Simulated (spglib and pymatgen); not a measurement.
Simulated powder pattern, Fe Kα, λ = 1.93735 Å (kinematic, ideal powder, no thermal factors, no anomalous dispersion; the 14 strongest lines at most, above 1 %, up to 2θ = 90°):

| 2θ (°) | I/Imax (%) |
|---|---|
| 30.79 | 13 |
| 35.34 | 12 |
| 43.80 | 100 |
| 47.57 | 90 |
| 47.85 | 30 |
| 54.76 | 63 |
| 57.74 | 36 |
| 63.21 | 25 |
| 67.10 | 10 |
| 72.62 | 7.4 |
| 75.42 | 8.8 |
| 83.01 | 14 |
| 88.41 | 38 |
| 89.25 | 7.3 |

Task: To which candidate does the pattern belong?
(A) HfSnIr, P-62m (No. 189), a = b = 7.2971 Å, c = 3.6968 Å, α = β = 90.00°, γ = 120.00°
(B) Hf2SnC, P6₃/mmc (No. 194), a = b = 3.3268 Å, c = 14.4163 Å, α = β = 90.00°, γ = 120.00°
(C) Hf2BIr6, P4/mmm (No. 123), a = b = 4.0687 Å, c = 7.9518 Å, α = β = γ = 90.00°
(D) HoSnIr, P-62m (No. 189), a = b = 7.4878 Å, c = 3.8539 Å, α = β = 90.00°, γ = 120.00°

Result: A, HfSnIr, P-62m (No. 189), a = b = 7.2971 Å, c = 3.6968 Å, α = β = 90.00°, γ = 120.00°

Other candidates: Hf2SnC, DFT-relaxed, Materials Project mp-4893; Hf2BIr6, DFT-relaxed, Materials Project mp-1223830; HoSnIr, DFT-relaxed, Materials Project mp-1079423.

The structure is the DFT-relaxed one (GGA, GGA+U or r2SCAN) of Materials Project entry mp-1079038. Analysis: spglib and pymatgen, 0.01 Å.
